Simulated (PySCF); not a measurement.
Gas-phase reaction: SiHBr3 + HBr ⇌ SiH2Br2 + Br2

Method: PySCF energies plus ideal-gas RRHO corrections (1 bar). The comparison is the NASA 1993 polynomial table, which mixes measured and estimated data. † marks an energy on the PBE0/def2-TZVP geometry and frequencies; other levels use their own. MP2 and CCSD(T) freeze the core. 6-31G* has spherical d functions here. All species are closed-shell singlets. B3LYP is the form with VWN-RPA correlation. Br: all electrons, no relativistic terms. MP2 isn't extrapolated to the basis-set limit; its ΔH°(298 K) is 201.9 kJ in def2-SVP and 201.7 kJ in def2-TZVPP. CCSD(T) isn't extrapolated to the basis-set limit; its ΔH°(298 K) is 186.8 kJ in def2-SVP and 186.6 kJ in def2-TZVPP. The harmonic model lacks anharmonicity and excited electronic states, which grow with temperature; levels with a mode under 35 cm⁻¹ are left out. Soft modes under 120 cm⁻¹ make the harmonic entropy rough for SiHBr3, SiH2Br2. The table's entry may be an old estimate for SiHBr3, SiH2Br2 (not checked at source).

```json
[
 {"level": "table", "ΔH°(298 K), kJ": "179.9", "minus table": "-", "ΔG°(1600 K), kJ": "170.8"},
 {"level": "B3LYP/6-31G*", "ΔH°(298 K), kJ": "153.7", "minus table": "-26.2", "ΔG°(1600 K), kJ": "147.4"},
 {"level": "B3LYP/def2-TZVP†", "ΔH°(298 K), kJ": "162.5", "minus table": "-17.4", "ΔG°(1600 K), kJ": "156.5"},
 {"level": "CCSD(T)/def2-TZVPP†", "ΔH°(298 K), kJ": "186.6", "minus table": "6.7", "ΔG°(1600 K), kJ": "180.5"},
 {"level": "HF/def2-TZVP†", "ΔH°(298 K), kJ": "175.2", "minus table": "-4.7", "ΔG°(1600 K), kJ": "169.2"},
 {"level": "M06-2X/def2-TZVP†", "ΔH°(298 K), kJ": "175.7", "minus table": "-4.2", "ΔG°(1600 K), kJ": "169.7"},
 {"level": "MP2/def2-SVP†", "ΔH°(298 K), kJ": "201.9", "minus table": "22.0", "ΔG°(1600 K), kJ": "195.9"},
 {"level": "MP2/def2-TZVPP†", "ΔH°(298 K), kJ": "201.7", "minus table": "21.8", "ΔG°(1600 K), kJ": "195.6"},
 {"level": "PBE/def2-TZVP†", "ΔH°(298 K), kJ": "167.1", "minus table": "-12.8", "ΔG°(1600 K), kJ": "161.1"},
 {"level": "PBE0/def2-QZVP†", "ΔH°(298 K), kJ": "174.6", "minus table": "-5.3", "ΔG°(1600 K), kJ": "168.6"},
 {"level": "PBE0/def2-TZVP", "ΔH°(298 K), kJ": "176.0", "minus table": "-3.9", "ΔG°(1600 K), kJ": "170.0"},
 {"level": "ωB97M-V/def2-TZVP†", "ΔH°(298 K), kJ": "180.8", "minus table": "0.9", "ΔG°(1600 K), kJ": "174.8"}
]
```
